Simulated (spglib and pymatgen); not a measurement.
The cell below is in an arbitrary setting: basis, origin, orientation and order of atoms are not standard.

```
CELL_PARAMETERS angstrom
      0.00000     4.71201     6.15543
      8.00000    -4.71201     6.15543
      8.00000    -4.71201     0.00000
ATOMIC_POSITIONS crystal
  Ag 0.52596 0.87935 0.94142
  Ag 0.02596 0.13231 0.18846
  Ag 0.09738 0.56089 0.33130
  Ag 0.59738 0.30793 0.08426
  Eu 0.38197 0.51730 0.15948
  Eu 0.88197 0.78234 0.39444
  Eu 0.74137 0.65790 0.87828
  Eu 0.24137 0.92294 0.11324
```

Problem. Determine the space group and list the independent atoms.

Solution. Orthorhombic, point group mmm, Pearson symbol oP8; the primitive cell holds 8 atoms. Sites, in one of the equivalent choices of origin:

Space group Pnma (No. 62); a = 8.0000 Å, b = 4.7120 Å, c = 6.1554 Å, α = β = γ = 90.00°

| atom | site | symmetry | x | y | z |
|---|---|---|---|---|---|
| Eu | 4c | .m. | 0.1797 | 0.2500 | 0.3675 |
| Ag | 4c | .m. | 0.0357 | 0.2500 | 0.8735 |

Structure: Materials Project mp-665747, relaxed with DFT. (spglib and pymatgen; tolerance 0.01 Å.)
